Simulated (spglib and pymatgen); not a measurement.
A powder of K$_{3}$MoF$_{6}$ is cubic.

Simulated powder pattern, Mo Kα, λ = 0.71073 Å (kinematic, ideal powder, no thermal factors, no anomalous dispersion; the 18 strongest lines at most, above 1 %, up to 2θ = 45°):

```tsv
2θ (°)	I/Imax (%)
7.85	34
9.07	34
12.83	100
15.06	10
18.19	63
20.36	14
22.32	40
23.70	9.6
25.83	39
27.04	8.0
27.43	7.1
28.95	21
31.78	12
32.78	5.3
34.40	23
39.18	10
41.40	13
43.52	5.9
```

Q: Assign Miller indices and find the cell.

A: With 1/d² = (h² + k² + l²)/a², the values of sin²θ stand in the ratios 3 : 4 : 8 : 11 : 16 : 20 : 24 : 27 : 32 : 35 : 36 : 40 : 48 : 51 : 56 : 72 : 80 : 88. Centring F, a = 8.993 Å, b = 8.993 Å, c = 8.993 Å, α = 90.00°, β = 90.00°, γ = 90.00°. Lines: 7.85° (111), 9.07° (200), 12.83° (220), 15.06° (311), 18.19° (400), 20.36° (420), 22.32° (422), 23.70° (511)+(333), 25.83° (440), 27.04° (531), 27.43° (442)+(600), 28.95° (620), 31.78° (444), 32.78° (551)+(711), 34.40° (642), 39.18° (822)+(660), 41.40° (840), 43.52° (664). The structure behind the pattern has space group Fm-3m (No. 225); the lines alone need not fix it.

Coordinates from mp-553896 of the Materials Project (computed, not measured). Worked out with spglib and pymatgen to 0.01 Å.
